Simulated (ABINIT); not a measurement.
# A self-consistent single point of CsBr (Pm-3m, 2 atoms in the cell) with ABINIT

Level of theory: PBE, norm-conserving pseudopotentials (PseudoDojo nc-sr-05 PBE standard) (plane waves; ABINIT).

This input was run:

```
# CsBr, PseudoDojo nc-sr-05 PBE standard
pp_dirpath "./"
pseudos "Cs.upf, Br.upf"
acell 3*1.0 Angstrom
rprim
         4.2685500000    0.0000000000    0.0000000000
         0.0000000000    4.2685500000    0.0000000000
         0.0000000000    0.0000000000    4.2685500000
natom 2
ntypat 2
znucl 55 35
typat 1 2
xcart
         0.0000000000    0.0000000000    0.0000000000
         2.1342750000    2.1342750000    2.1342750000
      Angstrom
ecut 25
occopt 3
tsmear 0.00073499
nband 13
kptopt 1
ngkpt 5 5 5
nshiftk 1
shiftk 0 0 0
nstep 50
toldfe 1.0e-09
prtwf 0
prtden 0
enunit 1
```

Output (repeated stretches shortened):

```
 Symmetries : space group Pm -3 m (#221); Bravais cP (primitive cubic)

 -outvars: echo values of preprocessed input variables --------
            acell      1.8897261329E+00  1.8897261329E+00  1.8897261329E+00 Bohr
             ecut      2.50000000E+01 Hartree
           enunit           1
              ixc     -101130
         kptrlatt        5    0    0      0    5    0      0    0    5
          kptrlen      4.03319524E+01
            natom           2
            nband          13
            ngfft          40      40      40
             nkpt          10
            nstep          50
             nsym          48
           ntypat           2
           occopt           3
            rprim      4.2685500000E+00  0.0000000000E+00  0.0000000000E+00
                       0.0000000000E+00  4.2685500000E+00  0.0000000000E+00
                       0.0000000000E+00  0.0000000000E+00  4.2685500000E+00
          spgroup         221
           toldfe      1.00000000E-09 Hartree
           tsmear      7.34990000E-04 Hartree
            typat      1  2
             xred      0.0000000000E+00  0.0000000000E+00  0.0000000000E+00
                       5.0000000000E-01  5.0000000000E-01  5.0000000000E-01
            znucl       55.00000   35.00000

== DATASET  1 ==================================================================

 Real(R)+Recip(G) space primitive vectors, cartesian coordinates (Bohr,Bohr^-1):
 R(1)=  8.0663905  0.0000000  0.0000000  G(1)=  0.1239712  0.0000000  0.0000000
 R(2)=  0.0000000  8.0663905  0.0000000  G(2)=  0.0000000  0.1239712  0.0000000
 R(3)=  0.0000000  0.0000000  8.0663905  G(3)=  0.0000000  0.0000000  0.1239712
 Unit cell volume ucvol=  5.2485305E+02 bohr^3
 Angles (23,13,12)=  9.00000000E+01  9.00000000E+01  9.00000000E+01 degrees

 getcut: wavevector=  0.0000  0.0000  0.0000  ngfft=  40  40  40
         ecut(hartree)=     25.000   => boxcut(ratio)=   2.20316

12 -101130 3 -1 2414                          pspcod,pspxc,lmax,lloc,mmax
     nproj     2     2     2     2

12 -101130 2 -1 1098                          pspcod,pspxc,lmax,lloc,mmax
     nproj     2     2     2     0

   5.51443639E+02                                ecore*ucvol(ha*bohr**3)

_setup2: Arith. and geom. avg. npw (full set) are    3134.968    3134.947

--- !BeginCycle
solver: {iscf: 7, nstep: 50, nline: 4, wfoptalg: 0, }
tolerances: {toldfe: 1.00E-09, }
...

     iter   Etot(hartree)      deltaE(h)  residm     vres2
 ETOT  1  -39.220740218294    -3.922E+01 1.225E-02 9.373E+01
 ETOT  2  -39.238752828765    -1.801E-02 1.804E-03 2.142E+00
 ETOT  3  -39.238962482816    -2.097E-04 8.878E-04 4.796E-01
 ETOT  4  -39.238998445825    -3.596E-05 7.751E-04 7.936E-03
 ETOT  5  -39.238999074247    -6.284E-07 2.036E-04 2.694E-04
 ETOT  6  -39.238999113001    -3.875E-08 2.689E-04 7.584E-06
 ETOT  7  -39.238999114931    -1.931E-09 1.329E-04 2.704E-07
 ETOT  8  -39.238999115102    -1.706E-10 1.558E-04 2.860E-08
 ETOT  9  -39.238999115117    -1.485E-11 7.166E-05 2.462E-10

 At SCF step    9, etot is converged :
  for the second time, diff in etot=  1.485E-11 < toldfe=  1.000E-09

 Cartesian components of stress tensor (hartree/bohr^3)
  sigma(1 1)= -4.21837282E-05  sigma(3 2)=  0.00000000E+00
  sigma(2 2)= -4.21837282E-05  sigma(3 1)=  0.00000000E+00
  sigma(3 3)= -4.21837282E-05  sigma(2 1)=  0.00000000E+00

 ----iterations are completed or convergence reached----

 reduced coordinates (array xred) for    2 atoms
       0.000000000000      0.000000000000      0.000000000000
       0.500000000000      0.500000000000      0.500000000000
 cartesian forces (eV/Angstrom) at end:
    1     -0.00000000000000    -0.00000000000000    -0.00000000000000
    2     -0.00000000000000    -0.00000000000000    -0.00000000000000
 frms,max,avg= 0.0000000E+00 0.0000000E+00   0.000E+00  0.000E+00  0.000E+00 e/A
 length scales=  1.889726132886  1.889726132886  1.889726132886 bohr
              =  1.000000000000  1.000000000000  1.000000000000 angstroms
 Fermi (or HOMO) energy (eV) =   3.90079   Average Vxc (eV)=  -8.23575
 Eigenvalues (   eV  ) for nkpt=  10  k points:
 kpt#   1, nband= 13, wtk=  0.00800, kpt=  0.0000  0.0000  0.0000 (reduced coord)
 -18.30262  -10.93623   -4.88800   -4.88800   -4.88800    1.44971    1.44971    1.44971
   6.02298    6.36397    6.36397   10.63265   10.63265
 prteigrs : prtvol=0 or 1, do not print more k-points.

--- !EnergyTerms
comment             : Components of total free energy in Hartree
kinetic             :  9.59739236791798E+00
hartree             :  4.35839765197655E+00
xc                  : -1.21236047881949E+01
Ewald energy        : -2.91265718822591E+01
psp_core            :  1.05066292191641E+00
local_psp           : -1.84371398354915E+01
non_local_psp       :  5.44186444901780E+00
internal            : -3.92389991151169E+01
'-kT*entropy'       :  5.01759553343239E-16
total_energy        : -3.92389991151169E+01
total_energy_eV     : -1.06774746720365E+03
band_energy         : -3.06264703482061E+00
...

-Cartesian components of stress tensor (GPa)         [Pressure=  1.2411E+00 GPa]
- sigma(1 1)= -1.24108792E+00  sigma(3 2)=  0.00000000E+00
- sigma(2 2)= -1.24108792E+00  sigma(3 1)=  0.00000000E+00
- sigma(3 3)= -1.24108792E+00  sigma(2 1)=  0.00000000E+00

 Calculation completed.
```

The run converged in 9 iterations.

The starting cell has typed, rounded lattice constants, without a prior relaxation at this level. Its lattice was rescaled by up to half a per cent.
